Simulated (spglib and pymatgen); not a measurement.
## Ho3Ga8Ag3: a form to analyse

This cell was written in a non-standard basis with a shifted origin.

```
CELL_PARAMETERS angstrom
      0.00000     9.54003     0.00000
      2.18601    -4.77002    -6.42648
     -4.37202     9.54003     0.00000
ATOMIC_POSITIONS crystal
  Ag 0.98406 0.42017 0.73004
  Ag 0.29536 0.42017 0.23004
  Ag 0.67276 0.42017 0.23004
  Ga 0.76482 0.13555 0.58773
  Ga 0.85316 0.10535 0.07263
  Ga 0.85316 0.73499 0.38745
  Ga 0.11496 0.73499 0.38745
  Ga 0.11496 0.10535 0.07263
  Ga 0.20330 0.70479 0.87235
  Ga 0.20330 0.13555 0.58773
  Ga 0.76482 0.70479 0.87235
  Ho 0.48406 0.01177 0.02584
  Ho 0.48406 0.42017 0.73004
  Ho 0.48406 0.82857 0.43424
```

### Question
Determine the space group and list the independent atoms.

### Answer
Orthorhombic, point group mmm, Pearson symbol oI28; the primitive cell holds 14 atoms. Sites, in one of the equivalent choices of origin:

Space group Immm (No. 71); a = 4.372 Å, b = 9.540 Å, c = 12.853 Å, α = β = γ = 90.00°

| atom | site | symmetry | x | y | z |
|---|---|---|---|---|---|
| Ho | 2c | mmm | 0.0000 | 0.0000 | 0.5000 |
| Ho | 4i | mm2 | 0.0000 | 0.0000 | 0.2042 |
| Ga | 8l | m.. | 0.0000 | 0.2808 | 0.3577 |
| Ga | 8l | m.. | 0.0000 | 0.3691 | 0.1574 |
| Ag | 2b | mmm | 0.5000 | 0.0000 | 0.0000 |
| Ag | 4g | m2m | 0.0000 | 0.1887 | 0.0000 |

Coordinates from mp-1104230 of the Materials Project (computed, not measured). Worked out with spglib and pymatgen to 0.01 Å.
